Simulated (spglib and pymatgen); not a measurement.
GdNi₄B in P6/mmm

```cif
data_B2Gd2Ni8
_chemical_formula_sum 'Gd2 Ni8 B2'
_space_group_name_H-M_alt 'P6/mmm'
_space_group_IT_number 191
_space_group_name_Hall '-P 6 2'
_cell_length_a 5.00553
_cell_length_b 5.00553
_cell_length_c 6.96988
_cell_angle_alpha 90.000
_cell_angle_beta 90.000
_cell_angle_gamma 120.000
loop_
_atom_site_label
_atom_site_type_symbol
_atom_site_symmetry_multiplicity
_atom_site_Wyckoff_symbol
_atom_site_fract_x
_atom_site_fract_y
_atom_site_fract_z
_atom_site_occupancy
Gd1 Gd 1 a 0.00000 0.00000 0.00000 1
Gd2 Gd 1 b 0.00000 0.00000 0.50000 1
Ni1 Ni 2 c 0.33333 0.66667 0.00000 1
Ni2 Ni 6 i 0.50000 0.50000 0.29267 1
B1 B 2 d 0.33333 0.66667 0.50000 1
```

### Question
Do the factor-group analysis of the Γ-point phonons.

### Answer
Point group 6/mmm, 12 atoms in the primitive cell, 36 modes. Γ = A1g + 3B1g + B2g + 2E1g + 3E2g + 5A2u + B1u + B2u + 6E1u + E2u. Acoustic: A2u + E1u. IR active: 4A2u + 5E1u. Raman active: A1g + 2E1g + 3E2g. Silent: 3B1g + B2g + B1u + B2u + E2u. (Labels as in phonopy's character tables, standard setting.)

The structure is the DFT-relaxed one (GGA, GGA+U or r2SCAN) of Materials Project entry mp-1102948. (spglib and pymatgen; tolerance 0.01 Å.)
